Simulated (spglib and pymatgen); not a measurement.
## GdMoBrO₄: a form to analyse

Space group P-1 (No. 2); a = 6.9759 Å, b = 7.3787 Å, c = 11.2096 Å, α = 106.30°, β = 107.12°, γ = 92.33°

```csv
atom,site,symmetry,x,y,z
Gd,2i,1,0.6420,0.1236,0.7301
Gd,2i,1,0.6051,0.3527,0.2307
Mo,2i,1,0.2639,0.1843,0.8659
Mo,2i,1,0.2253,0.4090,0.3691
Br,2i,1,0.7419,0.0179,0.4836
Br,2i,1,0.8029,0.2831,0.0185
O,2i,1,0.3265,0.2721,0.0393
O,2i,1,0.0033,0.8654,0.2069
O,2i,1,0.6256,0.6546,0.2005
O,2i,1,0.6110,0.0234,0.1819
O,2i,1,0.0421,0.6372,0.6773
O,2i,1,0.3011,0.5771,0.2968
O,2i,1,0.3217,0.4942,0.5441
O,2i,1,0.3401,0.2026,0.2994
```

**Question.** Which reflections appear in the electron diffraction pattern down [001]?

**Answer.** one of each Friedel pair, out to 0.57 1/Å (kinematic intensities, thin crystal, no double diffraction; above 0.5 % of the strongest):

```json
[
 {"hkl": "100", "g (1/Å)": "0.151", "d (Å)": "6.606", "I (%)": "63"},
 {"hkl": "1 -1 0", "g (1/Å)": "0.193", "d (Å)": "5.170", "I (%)": "4.3"},
 {"hkl": "110", "g (1/Å)": "0.221", "d (Å)": "4.517", "I (%)": "0.7"},
 {"hkl": "020", "g (1/Å)": "0.285", "d (Å)": "3.509", "I (%)": "2.6"},
 {"hkl": "200", "g (1/Å)": "0.303", "d (Å)": "3.303", "I (%)": "100"},
 {"hkl": "2 -1 0", "g (1/Å)": "0.317", "d (Å)": "3.157", "I (%)": "2.3"},
 {"hkl": "210", "g (1/Å)": "0.352", "d (Å)": "2.845", "I (%)": "7.1"},
 {"hkl": "030", "g (1/Å)": "0.427", "d (Å)": "2.339", "I (%)": "4.1"},
 {"hkl": "1 -3 0", "g (1/Å)": "0.434", "d (Å)": "2.305", "I (%)": "5.4"},
 {"hkl": "300", "g (1/Å)": "0.454", "d (Å)": "2.202", "I (%)": "35"},
 {"hkl": "3 -1 0", "g (1/Å)": "0.457", "d (Å)": "2.187", "I (%)": "7.1"},
 {"hkl": "2 -3 0", "g (1/Å)": "0.489", "d (Å)": "2.043", "I (%)": "37"},
 {"hkl": "310", "g (1/Å)": "0.494", "d (Å)": "2.025", "I (%)": "38"},
 {"hkl": "3 -2 0", "g (1/Å)": "0.503", "d (Å)": "1.990", "I (%)": "1.7"},
 {"hkl": "230", "g (1/Å)": "0.556", "d (Å)": "1.798", "I (%)": "17"},
 {"hkl": "1 -4 0", "g (1/Å)": "0.570", "d (Å)": "1.755", "I (%)": "13"}
]
```

The structure is the DFT-relaxed one (GGA, GGA+U or r2SCAN) of Materials Project entry mp-1193134. (spglib and pymatgen; tolerance 0.01 Å.)
